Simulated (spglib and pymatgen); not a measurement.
```yaml
crystal:
  lattice:
    - [0.00000, 4.08051, 4.08051]
    - [4.08051, 0.00000, 4.08051]
    - [4.08051, 4.08051, 0.00000]
  atoms:
    - { symbol: Mn, position: [0.50000, 0.50000, 0.50000] }
    - { symbol: Re, position: [0.00000, 0.00000, 0.00000] }
    - { symbol: Pb, position: [0.75000, 0.75000, 0.75000] }
    - { symbol: Pb, position: [0.25000, 0.25000, 0.25000] }
    - { symbol: O, position: [0.76358, 0.76358, 0.23642] }
    - { symbol: O, position: [0.23642, 0.23642, 0.76358] }
    - { symbol: O, position: [0.23642, 0.76358, 0.76358] }
    - { symbol: O, position: [0.76358, 0.23642, 0.23642] }
    - { symbol: O, position: [0.76358, 0.23642, 0.76358] }
    - { symbol: O, position: [0.23642, 0.76358, 0.23642] }
```

### Question
Compute the reciprocal basis b1, b2, b3 (a_i·b_j = 2π δ_ij).

### Answer
rows in 1/Å:
```
-0.7699   0.7699   0.7699
 0.7699  -0.7699   0.7699
 0.7699   0.7699  -0.7699
```

Zone volume 1.825 Å⁻³.

### Question
Reduce the Γ-centred 6×6×6 Monkhorst–Pack mesh by symmetry and time reversal: how many points are left?

### Answer
16 of 216.

### Question
Which high-symmetry points and path would a band plot use?

### Answer
One answer among several that fit: the path of Hinuma et al. (seekpath, lattice type cF2): Γ–X, X–U, K–Γ, Γ–L, L–W, W–X.

```
point      k1      k2      k3
-----  ------  ------  ------
Γ      0.0000  0.0000  0.0000
X      0.5000  0.0000  0.5000
U      0.6250  0.2500  0.6250
K      0.3750  0.3750  0.7500
L      0.5000  0.5000  0.5000
W      0.5000  0.2500  0.7500
```

The structure is the DFT-relaxed one (GGA, GGA+U or r2SCAN) of Materials Project entry mp-1084762. (spglib and pymatgen; tolerance 0.01 Å.)
